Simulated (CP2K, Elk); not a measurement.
An Elk input for a self-consistent single point of LiAg3 (P1, 4 atoms in the cell) (DFT, PBEsol, all-electron FP-LAPW, Elk's shipped species files, default APW+lo basis):

```
tasks
  0

xctype
  22

rgkmax
  7.0

rmtscf
  0.95

stype
  0

swidth
  0.00999582

avec
   -3.7444583009    3.7444583009    7.5008880168
    3.7444583009   -3.7444583009    7.5008880168
    3.7444583009    3.7444583009   -7.5008880168

sppath
  'species/'

atoms
  2   : nspecies
  'Li.in'   : spfname
  1   : natoms; atposl, bfcmt below
  0.0060040000  0.0010080000  -0.0100270000    0.0 0.0 0.0
  'Ag.in'   : spfname
  3   : natoms; atposl, bfcmt below
  0.7497780000  0.2549080000  0.5102040000    0.0 0.0 0.0
  0.2428910000  0.7595540000  0.5072720000    0.0 0.0 0.0
  0.5013270000  0.4845290000  -0.0074490000    0.0 0.0 0.0

ngridk
  5 5 6
```

Q: Give the CP2K input for the same structure, mesh, smearing and functional.

A: This is the input that was run; spellings and numerical settings could be chosen otherwise.

```
&GLOBAL
  PROJECT bulk
  RUN_TYPE ENERGY_FORCE
  PRINT_LEVEL MEDIUM
&END GLOBAL
&FORCE_EVAL
  METHOD Quickstep
  STRESS_TENSOR ANALYTICAL
  &DFT
    BASIS_SET_FILE_NAME BASIS_MOLOPT
    POTENTIAL_FILE_NAME GTH_POTENTIALS
    &QS
      METHOD GPW
      EPS_DEFAULT 1E-10
    &END QS
    &MGRID
      CUTOFF 500
      REL_CUTOFF 40
      NGRIDS 5
    &END MGRID
    &SCF
      SCF_GUESS ATOMIC
      EPS_SCF 1E-6
      MAX_SCF 100
      ADDED_MOS 7
      &DIAGONALIZATION
        ALGORITHM STANDARD
      &END DIAGONALIZATION
      &MIXING
        METHOD BROYDEN_MIXING
        ALPHA 0.2
        NBUFFER 8
        BETA 1
      &END MIXING
      &SMEAR ON
        METHOD GAUSSIAN
        SIGMA [eV] 0.272
      &END SMEAR
    &END SCF
    &KPOINTS
      SCHEME MACDONALD 5 5 6 0 0 0.08333333333
    &END KPOINTS
    &XC
      &XC_FUNCTIONAL
        &PBE
          PARAMETRIZATION PBESOL
        &END PBE
      &END XC_FUNCTIONAL
    &END XC
    &PRINT
      &MO
        EIGENVALUES T
        OCCUPATION_NUMBERS T
        NDIGITS 8
        FILENAME mo
        &EACH
          QS_SCF 0
        &END EACH
        ADD_LAST NUMERIC
      &END MO
      &MULLIKEN ON
      &END MULLIKEN
    &END PRINT
  &END DFT
  &SUBSYS
    &CELL
      A 4.85879400 0.00000000 0.00000000
      B 1.62649300 4.57847100 0.00000000
      C -3.24264300 -2.28923600 2.80223900
      PERIODIC XYZ
    &END CELL
    &COORD
      SCALED
      Li       0.00600400     0.00100800    -0.01002700
      Ag       0.74977800     0.25490800     0.51020400
      Ag       0.24289100     0.75955400     0.50727200
      Ag       0.50132700     0.48452900    -0.00744900
    &END COORD
    &KIND Li
      BASIS_SET DZVP-MOLOPT-SR-GTH-q3
      POTENTIAL GTH-PBE-q3
    &END KIND
    &KIND Ag
      BASIS_SET DZVP-MOLOPT-SR-GTH-q11
      POTENTIAL GTH-PBE-q11
    &END KIND
  &END SUBSYS
  &PRINT
    &FORCES ON
    &END FORCES
    &STRESS_TENSOR ON
    &END STRESS_TENSOR
  &END PRINT
&END FORCE_EVAL
```

Basis settings and potentials, where a program has them, do not carry over. This input uses DFT PBEsol, GPW, DZVP-MOLOPT-SR-GTH basis, GTH-PBE potentials (GTH_POTENTIALS).

The starting cell comes from a database of computed structures (which also holds hypothetical and non-ambient phases and stackings), without a prior relaxation at this level. Its atoms were displaced at random from the sites of space group no. 139. For this run, on top of that: lattice scaled by 0.98.
